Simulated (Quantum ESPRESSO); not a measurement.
Output of a Quantum ESPRESSO run (abridged):

```
     G-vector sticks info
     --------------------
     sticks:   dense  smooth     PW     G-vecs:    dense   smooth      PW
     Sum        1101     553    177                37063    13123    2349

     bravais-lattice index     =            0
     lattice parameter (alat)  =       5.8807  a.u.
     unit-cell volume          =     274.3310 (a.u.)^3
     number of atoms/cell      =            2
     number of atomic types    =            2
     number of electrons       =        24.00
     number of Kohn-Sham states=           16
     kinetic-energy cutoff     =      50.0000  Ry
     charge density cutoff     =     400.0000  Ry
     scf convergence threshold =      1.0E-11
     mixing beta               =       0.7000
     number of iterations used =            8  plain     mixing
     Exchange-correlation=  SLA  PZ   NOGX NOGC
                           (   1   1   0   0   0   0   0)

     crystal axes: (cart. coord. in units of alat)
               a(1) = (   1.000000   0.000000   0.000000 )
               a(2) = (   0.000000   1.000000   0.000000 )
               a(3) = (   0.000000   0.000000   1.348928 )

     reciprocal axes: (cart. coord. in units 2 pi/alat)
               b(1) = (  1.000000  0.000000  0.000000 )
               b(2) = (  0.000000  1.000000  0.000000 )
               b(3) = (  0.000000  0.000000  0.741329 )

     ./zr_lda_v1.uspp.F.UPF
     Pseudo is Ultrasoft + core correction, Zval = 12.0
     Using radial grid of  887 points,  6 beta functions with:
     Q(r) pseudized with  6 coefficients,  rinner =    1.200   1.200   1.200
                                                       1.200   1.200

     ./ti_lda_v1.4.uspp.F.UPF
     Pseudo is Ultrasoft + core correction, Zval = 12.0
     Using radial grid of  851 points,  6 beta functions with:
     Q(r) pseudized with  6 coefficients,  rinner =    1.000   1.000   1.000
                                                       1.000   1.000

     atomic species   valence    mass     pseudopotential
     Zr               12.00    91.22400     Zr( 1.00)
     Ti               12.00    47.86700     Ti( 1.00)

     No symmetry found

   Cartesian axes

     site n.     atom                  positions (alat units)
         1        Zr     tau(   1) = (   0.5021800   0.5004330   0.6969102  )
         2        Ti     tau(   2) = (  -0.0021800  -0.0004330  -0.0224462  )

   Crystallographic axes

     site n.     atom                  positions (cryst. coord.)
         1        Zr     tau(   1) = (  0.5021800  0.5004330  0.5166400  )
         2        Ti     tau(   2) = ( -0.0021800 -0.0004330 -0.0166400  )

     number of k points=   196  Gaussian smearing, width (Ry)=  0.0073
                       cart. coord. in units 2pi/alat
        k(    1) = (   0.0000000   0.0000000   0.0000000), wk =   0.0052083
        k(    2) = (   0.0000000   0.0000000   0.1235549), wk =   0.0104167
        k(    3) = (   0.0000000   0.0000000   0.2471098), wk =   0.0104167
   [... 193 lines left out ...]

     Dense  grid:    37063 G-vectors     FFT dimensions: (  40,  40,  54)

     Smooth grid:    13123 G-vectors     FFT dimensions: (  27,  27,  36)

     Initial potential from superposition of free atoms

     starting charge      22.9982, renormalised to      24.0000

     negative rho (up, down):  6.466E-02 0.000E+00

     Self-consistent Calculation

     iteration #  1     ecut=    50.00 Ry     beta= 0.70
     Davidson diagonalization with overlap

---- Real-time Memory Report at c_bands before calling an iterative solver
           159 MiB given to the printing process from OS
           105 MiB allocation reported by mallinfo(arena+hblkhd)
------------------
     ethr =  1.00E-02,  avg # of iterations =  2.1

     negative rho (up, down):  6.172E-02 0.000E+00

     total energy              =    -217.94771030 Ry
     estimated scf accuracy    <       0.92637045 Ry

     iteration #  2     ecut=    50.00 Ry     beta= 0.70
     Davidson diagonalization with overlap

---- Real-time Memory Report at c_bands before calling an iterative solver
           246 MiB given to the printing process from OS
           116 MiB allocation reported by mallinfo(arena+hblkhd)
------------------
     ethr =  3.86E-03,  avg # of iterations =  6.0

     negative rho (up, down):  6.098E-02 0.000E+00

     total energy              =    -217.89064655 Ry
     estimated scf accuracy    <       6.06179293 Ry

     iteration #  3     ecut=    50.00 Ry     beta= 0.70
     Davidson diagonalization with overlap

---- Real-time Memory Report at c_bands before calling an iterative solver
           246 MiB given to the printing process from OS
           117 MiB allocation reported by mallinfo(arena+hblkhd)
------------------
     ethr =  3.86E-03,  avg # of iterations =  4.8

     negative rho (up, down):  6.147E-02 0.000E+00

     total energy              =    -218.48149607 Ry
     estimated scf accuracy    <       0.08950123 Ry

   [... 10 blocks of this kind left out ...]

     iteration # 14     ecut=    50.00 Ry     beta= 0.70
     Davidson diagonalization with overlap

---- Real-time Memory Report at c_bands before calling an iterative solver
           250 MiB given to the printing process from OS
           119 MiB allocation reported by mallinfo(arena+hblkhd)
------------------
     ethr =  1.18E-13,  avg # of iterations =  6.1

     negative rho (up, down):  6.220E-02 0.000E+00

     total energy              =    -218.51644869 Ry
     estimated scf accuracy    <          5.7E-11 Ry

     iteration # 15     ecut=    50.00 Ry     beta= 0.70
     Davidson diagonalization with overlap

---- Real-time Memory Report at c_bands before calling an iterative solver
           250 MiB given to the printing process from OS
           119 MiB allocation reported by mallinfo(arena+hblkhd)
------------------
     ethr =  1.18E-13,  avg # of iterations =  1.9

     negative rho (up, down):  6.220E-02 0.000E+00

     End of self-consistent calculation

          k = 0.0000 0.0000 0.0000 (  1625 PWs)   bands (ev):

   -42.8114 -34.8362 -19.4043 -19.2714 -19.2713 -12.9305 -12.6024 -12.6024
     7.6896  10.6502  11.3205  14.1133  14.1139  14.5698  15.5098  16.0172

     occupation numbers
     1.0000   1.0000   1.0000   1.0000   1.0000   1.0000   1.0000   1.0000
     1.0000   1.0000   1.0000   0.0000   0.0000   0.0000   0.0000   0.0000

          k = 0.0000 0.0000 0.1236 (  1654 PWs)   bands (ev):

   -42.8112 -34.8364 -19.4018 -19.2707 -19.2707 -12.9482 -12.6037 -12.6036
     8.0077  10.7467  11.4703  14.2422  14.2434  14.2835  15.5267  15.5533

     occupation numbers
     1.0000   1.0000   1.0000   1.0000   1.0000   1.0000   1.0000   1.0000
     1.0000   1.0000   1.0000   0.0000   0.0000   0.0000   0.0000   0.0000

   [... 194 blocks of this kind left out ...]

     the Fermi energy is    13.4358 ev

!    total energy              =    -218.51644869 Ry
     estimated scf accuracy    <          3.4E-12 Ry
     smearing contrib. (-TS)   =      -0.00112701 Ry
     internal energy E=F+TS    =    -218.51532167 Ry

     The total energy is F=E-TS. E is the sum of the following terms:
     one-electron contribution =     -60.96673401 Ry
     hartree contribution      =      38.97800237 Ry
     xc contribution           =     -35.52819455 Ry
     ewald contribution        =    -160.99839548 Ry

     convergence has been achieved in  15 iterations

     negative rho (up, down):  6.220E-02 0.000E+00

     Forces acting on atoms (cartesian axes, Ry/au):

     atom    1 type  1   force =    -0.00147807   -0.00029317   -0.02126582
     atom    2 type  2   force =     0.00147807    0.00029317    0.02126582

     Total force =     0.030150     Total SCF correction =     0.000002

     negative rho (up, down):  6.220E-02 0.000E+00
          total   stress  (Ry/bohr**3)                   (kbar)     P=      -68.10
  -0.00045465   0.00000018   0.00000068          -66.88        0.03        0.10
   0.00000018  -0.00045479   0.00000013            0.03      -66.90        0.02
   0.00000068   0.00000013  -0.00047945            0.10        0.02      -70.53

   JOB DONE.
```

Question: What input produced this log?

Answer: Other spellings and defaults could give the same log, and not every line can be read from it. The input that was run (DFT, LDA (PZ), plane waves, GBRV 1.5 ultrasoft (LDA) pseudopotentials):

```fortran
&CONTROL
 calculation = 'scf'
 prefix = 'run'
 outdir = './out'
 pseudo_dir = './'
 verbosity = 'high'
 tprnfor = .true.
 tstress = .true.
/
&SYSTEM
 ibrav = 0
 nat = 2
 ntyp = 2
 ecutwfc = 50
 ecutrho = 400
 occupations = 'smearing'
 smearing = 'gaussian'
 degauss = 0.0073499
/
&ELECTRONS
 conv_thr = 1.0e-11
/
ATOMIC_SPECIES
Zr    91.2240  zr_lda_v1.uspp.F.UPF
Ti    47.8670  ti_lda_v1.4.uspp.F.UPF
CELL_PARAMETERS {angstrom}
   3.111930000     0.000000000     0.000000000
   0.000000000     3.111930000     0.000000000
   0.000000000     0.000000000     4.197770000
ATOMIC_POSITIONS {crystal}
Zr    0.502180000    0.500433000    0.516640000
Ti   -0.002180000   -0.000433000   -0.016640000
K_POINTS {automatic}
8 8 6  0 0 0
```

The starting cell comes from a database of computed structures (which also holds hypothetical and non-ambient phases and stackings), without a prior relaxation at this level. Its atoms were displaced at random from the sites of space group no. 123. Spin polarisation is off. With a pressure of about -7 GPa the cell is away from its equilibrium volume at this level.
